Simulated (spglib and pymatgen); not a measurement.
Simulated powder pattern, Co Kα, λ = 1.79026 Å (kinematic, ideal powder, no thermal factors, no anomalous dispersion; the 14 strongest lines at most, above 1 %, up to 2θ = 90°):

```csv
2θ (°),I/Imax (%)
14.06,25
14.57,48
19.15,32
21.69,45
23.94,33
25.53,24
31.25,100
31.37,23
32.29,29
32.53,45
33.45,43
34.92,24
40.53,25
44.08,28
```

Which structure gives this pattern?
A. Cs2SnTe4, Pnma (No. 62), a = 12.9200 Å, b = 12.1317 Å, c = 7.8098 Å, α = β = γ = 90.00°
B. K3SnTe3, P2₁/c (No. 14), a = 9.6605 Å, b = 13.7624 Å, c = 9.6584 Å, α = γ = 90.00°, β = 116.68°
C. K2(CuTe)5, Cmcm (No. 63), a = 4.1078 Å, b = 16.0671 Å, c = 18.7390 Å, α = β = γ = 90.00°
D. K2TeSe3, P2₁/c (No. 14), a = 10.2728 Å, b = 6.6340 Å, c = 13.2412 Å, α = γ = 90.00°, β = 105.31°

B, K3SnTe3, P2₁/c (No. 14), a = 9.6605 Å, b = 13.7624 Å, c = 9.6584 Å, α = γ = 90.00°, β = 116.68°

Other candidates: K2TeSe3, DFT-relaxed, Materials Project mp-28419; K2(CuTe)5, DFT-relaxed, Materials Project mp-28737; Cs2SnTe4, DFT-relaxed, Materials Project mp-28877.

The structure is the DFT-relaxed one (GGA, GGA+U or r2SCAN) of Materials Project entry mp-540619. (spglib and pymatgen; tolerance 0.01 Å.)
